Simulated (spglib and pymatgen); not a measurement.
Cs2LiDyCl6 in Fm-3m

```cif
data_Cl24Cs8Dy4Li4
_chemical_formula_sum 'Cs8 Li4 Dy4 Cl24'
_space_group_name_H-M_alt 'Fm-3m'
_space_group_IT_number 225
_space_group_name_Hall '-F 4 2 3'
_cell_length_a 10.62111
_cell_length_b 10.62111
_cell_length_c 10.62111
_cell_angle_alpha 90.000
_cell_angle_beta 90.000
_cell_angle_gamma 90.000
loop_
_atom_site_label
_atom_site_type_symbol
_atom_site_symmetry_multiplicity
_atom_site_Wyckoff_symbol
_atom_site_fract_x
_atom_site_fract_y
_atom_site_fract_z
_atom_site_occupancy
Cs1 Cs 8 c 0.25000 0.25000 0.25000 1
Li1 Li 4 b 0.50000 0.50000 0.50000 1
Dy1 Dy 4 a 0.00000 0.00000 0.00000 1
Cl1 Cl 24 e 0.00000 0.00000 0.24933 1
```

Task: How many optical modes are there at Γ, of which symmetry, and which show in IR and Raman spectra?

Result: Point group m-3m, 10 atoms in the primitive cell, 30 modes. Γ = A1g + Eg + T1g + 2T2g + 5T1u + T2u. Acoustic: T1u. IR active: 4T1u. Raman active: A1g + Eg + 2T2g. Silent: T1g + T2u. (Labels as in phonopy's character tables, standard setting.)

The structure is the DFT-relaxed one (GGA, GGA+U or r2SCAN) of Materials Project entry mp-1113018. Worked out with spglib and pymatgen to 0.01 Å.
